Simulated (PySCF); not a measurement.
Gas-phase reaction: 2 TiOCl2 = TiCl4 + TiO2

Computed with PySCF and rigid-rotor harmonic-oscillator thermochemistry at 1 bar. The comparison is the NASA 1993 polynomial table, which mixes measured and estimated data. After a fit of one offset per element over all species, the range-separated, M06-2X, PBE0/def2-QZVP and CCSD(T)/def2-TZVPP enthalpies, where run, lie to one side of the table for TiOCl2 (-50 kJ/mol): a fault of the table's entry, another state or a shared error of the levels is possible; this was not checked at source. S°(298 K) at PBE0/def2-TZVP differs from the NASA 1993 table for TiOCl2 (+10 J/mol/K); whether the harmonic model or the table's entry is off was not settled. † marks an energy on the PBE0/def2-TZVP geometry and frequencies; other levels use their own. MP2 freezes the core. All species are closed-shell singlets. For this reaction the table lies outside the span of B3LYP, M06-2X, MP2, PBE0, r2SCAN, ωB97M-V, ωB97X-V in their largest bases here; which side is off was not settled. MP2 isn't extrapolated to the basis-set limit; its ΔH°(298 K) is 182.6 kJ in def2-SVP and 157.3 kJ in def2-TZVPP. The harmonic model lacks anharmonicity and excited electronic states, which grow with temperature; levels with a mode under 35 cm⁻¹ are left out. Soft modes under 120 cm⁻¹ make the harmonic entropy rough for TiOCl2, TiCl4. The table's entry may be an old estimate for TiOCl2, TiO2 (not checked at source). Warning, point group unlike the PBE0 one: TiOCl2 (PBE/def2-SVP).

| level | ΔH°(298 K), kJ | minus table | ΔG°(1000 K), kJ |
|---|---|---|---|
| table | 22.5 | - | 50.9 |
| MP2/def2-TZVPP† | 157.3 | 134.8 | 208.1 |
| PBE/def2-SVP | 105.8 | 83.3 | 158.0 |
| PBE0/def2-SVP† | 133.3 | 110.8 | 184.1 |
| PBE0/def2-TZVP | 123.0 | 100.5 | 173.8 |
| ωB97M-V/def2-TZVP† | 135.4 | 112.9 | 186.2 |
